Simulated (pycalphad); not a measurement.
All values are pycalphad results on the COST 507 light-alloy database (1999) (1 atm), not direct measurements. These are 1990s assessments: newer ones move some temperatures and phases. Amounts are mole fractions of atoms.

Problem. Give the equilibrium state of Mg-0.52Al-1.45Cu (at.%) at 497 °C.

Solution. hcp, fraction 0.936, with 0.15 Al, 0.04 Cu at.%; liquid, fraction 0.050, with 1.8 Al, 15.2 Cu at.%; LAVES_C15, fraction 0.014, with 20.7 Al, 45.6 Cu at.%.

Problem. Give the equilibrium state of Mg-0.52Al-1.45Cu (at.%) at 237 °C.

Solution. 
```
T = 510.00 K, P = 101325 Pa, N = 1 mol of atoms
G = -18810 J/mol, H = 5017 J/mol, S = 46.72 J/(mol K)  (SER reference)
chemical potentials (J/mol): Mg -18253, Al -47511, Cu -46129
phase             fraction      x(Mg)      x(Al)      x(Cu)
HCP_A3              0.9657     0.9999   7.84e-05   8.84e-06
LAVES_C15           0.0245     0.3336     0.2089     0.4576
CUMG2               0.0098     0.6667       none     0.3333
```

Database names, with the compositions (at.%) that they take in these runs: LAVES_C15: Cu 45-47 Mg 33 Al 19-22; CUMG2: Mg 67 Cu 33. HCP_A3 is hcp. An entry "none" or "no" means that the model of the phase leaves that element out.
